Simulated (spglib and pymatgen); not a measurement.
Sm2ZrS5: orthorhombic, a = 11.6339 Å, b = 7.8997 Å, c = 7.3436 Å, α = 90.00°, β = 90.00°, γ = 90.00°.

Question: Compute d for (-1 0 1) and (3 -1 2) and their interplanar angle.

Answer: d(-1 0 1) = 6.210 Å, d(3 -1 2) = 2.526 Å, angle between normals 76.5°; both lie in the zone [151].

Question: Give the spacings of the planes (221) and (-1 2 1) and the angle between them.

Answer: d(221) = 2.985 Å, d(-1 2 1) = 3.333 Å, angle between normals 47.5°; both lie in the zone [0 -1 2].

Question: Compute d for (023) and (2 -1 0) and their interplanar angle.

Answer: d(023) = 2.081 Å, d(2 -1 0) = 4.684 Å, angle between normals 108.2°; both lie in the zone [3 6 -4].

The structure is the DFT-relaxed one (GGA, GGA+U or r2SCAN) of Materials Project entry mp-1196148. Analysis: spglib and pymatgen, 0.01 Å.
